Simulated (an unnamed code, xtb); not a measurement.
One start relaxed at several levels (xtb for GFN2-xTB, else the unnamed code in def2-TZVP; the unnamed code runs unrestricted): Al(Me)2(OH2), reference geometry (rough xTB geometry).

```xyz
12

Al    -0.5383     0.8044     0.3134
C     -0.3795     0.6941    -1.7234
H      0.6232     0.4084    -2.0688
H     -0.5641     1.6874    -2.1504
H     -1.0843     0.0175    -2.2237
C      1.1091     0.2962     1.4288
H      1.7334    -0.5034     1.0068
H      0.8510    -0.0165     2.4496
H      1.7736     1.1580     1.5465
O     -1.2103    -1.1535     0.4859
H     -1.5673    -1.7126    -0.2112
H     -0.7466    -1.6799     1.1465
```
Charge 0, spin multiplicity 2.

Bonds are judged by distance (1.2 times the sum of covalent radii, 1.32 for bridging hydrogen, 1.5 where pieces are held stiffly; atoms across a flat four-ring of two O, N, S or halogen bridges, and doubly bridged s-block atoms, are not joined).

The multiplicity alone is fixed; the levels may sit in different spatial states.

| level | first stationary point | lowering from it (kcal/mol) | final structure | point group | Al–C bonds (Å) | Al–O bonds (Å) | C–H bonds (Å) | lowest mode (cm⁻¹) | rough cost (core-s, shared machine) |
|---|---|---|---|---|---|---|---|---|---|
| GFN2-xTB | minimum | 0.0 | same bonds, pyramidal, angles summing to 297° | C1 | 2.045 to 2.048 | 2.086 | 1.094 to 1.099 | 83 | - |
| PBE | minimum | 0.0 | same bonds, pyramidal, angles summing to 308° | Cs | 2.000 | 2.115 | 1.102 to 1.106 | 21 | 600 |
| PBE0 | minimum | 0.0 | same bonds, pyramidal, angles summing to 308° | Cs | (withheld) | (withheld) | (withheld) | 59 | 900 |

Problem. Estimate the withheld PBE0 entries.

Solution. 
- PBE0, Al–C bonds (Å): 1.988
- PBE0, Al–O bonds (Å): 2.081
- PBE0, C–H bonds (Å): 1.095 to 1.098

GFN2-xTB: This xTB method has no spin polarisation; the multiplicity only sets the occupations.
PBE: Another start of this set ends 0.68 kcal/mol lower at this level (pyramidal, angles summing to 317°; that end against this one: another conformation, C–Al–O–H torsions 27/100/140/148° against 2/116/120°; C1).
PBE, PBE0: At the end point <S²> = 0.75.
PBE0: Another start of this set ends 0.42 kcal/mol lower at this level (pyramidal, angles summing to 315°; that end against this one: another conformation, C–Al–O–H torsions 28/94/145/148° against 1/119°; C1).
